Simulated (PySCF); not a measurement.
Gas-phase reaction: NbCl5 + O → NbOCl3 + Cl2

Energies from PySCF, thermal terms from the rigid-rotor harmonic-oscillator model, ideal gas at 1 bar. † marks an energy on the PBE0/def2-TZVP geometry and frequencies. CCSD(T) freezes the core. Open shells (unrestricted): O (multiplicity 3, electronic degeneracy 9); the rest are closed-shell singlets. Spin-orbit splitting is ignored; it lowers the true energy and changes the entropy of O. Nb: scalar-relativistic def2 core potential, no spin-orbit coupling. CCSD(T) isn't extrapolated to the basis-set limit. The harmonic model lacks anharmonicity and excited electronic states, which grow with temperature; levels with a mode under 35 cm⁻¹ are left out. Soft modes under 120 cm⁻¹ make the harmonic entropy rough for NbCl5, NbOCl3. Warning, large T1 diagnostic: NbCl5, NbOCl3 (CCSD(T)/def2-SVP†).

ΔH° and ΔS° at 298 K: BLYP/def2-TZVP† -326 kJ, 15 J/K; CCSD(T)/def2-SVP† -250 kJ, 15 J/K; HF/def2-TZVP† -84 kJ, 15 J/K.

Q: With the heat capacities included, give log10 K (1 bar) at 500, 600, 1000, 1200, 1600 K from BLYP/def2-TZVP†, CCSD(T)/def2-SVP†, HF/def2-TZVP†.

A: 
```json
[
 {"T (K)": "500", "BLYP/def2-TZVP†": "34.7", "CCSD(T)/def2-SVP†": "26.8", "HF/def2-TZVP†": "9.5"},
 {"T (K)": "600", "BLYP/def2-TZVP†": "29.0", "CCSD(T)/def2-SVP†": "22.4", "HF/def2-TZVP†": "7.9"},
 {"T (K)": "1000", "BLYP/def2-TZVP†": "17.5", "CCSD(T)/def2-SVP†": "13.5", "HF/def2-TZVP†": "4.8"},
 {"T (K)": "1200", "BLYP/def2-TZVP†": "14.5", "CCSD(T)/def2-SVP†": "11.3", "HF/def2-TZVP†": "4.0"},
 {"T (K)": "1600", "BLYP/def2-TZVP†": "10.9", "CCSD(T)/def2-SVP†": "8.4", "HF/def2-TZVP†": "3.0"}
]
```
